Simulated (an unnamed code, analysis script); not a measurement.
# Calculated records

EuO: spin spirals and exchange. It takes space group Fm-3m (No. 225, cubic). Conventional cell: a = 5.144 Å, b = 5.144 Å, c = 5.144 Å, α = 90.00°, β = 90.00°, γ = 90.00°. Nearest to Eu lie 6 O at 2.57 Å. O has 6 Eu at 2.57 Å nearest. Farther neighbours and most contacts between anions are not listed. The calculation used LDA, PAW set soft_1 (files made for PBE); spin spirals by the generalised Bloch theorem, no spin–orbit coupling (and 2 further levels or steps) in the unnamed code and analysis script 1, with cutoff 420 eV, 12×12×12 k-mesh, Fermi-Dirac occupations, smearing width 0.05 eV, cone angle 90 °, wavevectors 11, starting moments 6.59 0 μB in one of its runs. The highest frozen magnon on the path is 18.5 meV. The lowest point of the path is q = 0, the highest point is 32.0 meV a magnetic atom and the J of the nearest shell is 2.38 meV. The mean-field temperature is 184 K. No spiral that was run lies below the ferromagnetic state at q = 0, and winding the moments costs up to 32.0 meV a magnetic atom. The fitted model orders at q = (-0.083, -0.021, -0.063), a point that was not run, and the fit puts it within its error of the path's lowest. The fit misses by 0.80 % of the energy range, so the shells describe the path well, though few points can't fix distant couplings. In doubt: the program's search for lower states was switched off, so a lower magnetic state than those reached may exist.

```xyz
2
Lattice="0.0000 2.5720 2.5720 2.5720 0.0000 2.5720 2.5720 2.5720 0.0000" Properties=species:S:1:pos:R:3 pbc="T T T"
Eu    0.0000    0.0000    0.0000
O     2.5720    2.5720    2.5720
```

Measured cost of this study's runs, whether or not they are used above (unnamed code, EuO, 2 atoms, cutoff 420 eV), on shared hosts:

| run | level | k-mesh | hardware | runs | wall time |
| --- | --- | --- | --- | --- | --- |
| SCF | LDA, spin-polarised | 10×10×10 | 1 thread of Arm Neoverse V2 | 1 | 5.3 s |
| SCF, from a saved state | LDA, spin-polarised | 13×13×13 | 4 threads of Arm Neoverse V2 | 1 | 1.1 s |
| SCF, from a saved state | LDA, spin spiral | 12×12×12 | 1 thread of Arm Neoverse V2 | 11 | 51 s to 15 min each |

Each time is that of one step. Some steps read the files of earlier runs, which need not all be listed here.

[Logs and program files are shortened in this print: banners, set-up blocks, solver, clock and traceback lines can be left out without a mark of their own.]

[Logs are printed without paths, hosts, clocks, repeated set-up lines and the standing remarks that a program may print on its own settings, such as how far it seeks lower states.]

[Hosts, paths, dates, database ids (printed as entryN), source tags and the programs' standing remarks are cut or masked in the printed files.]
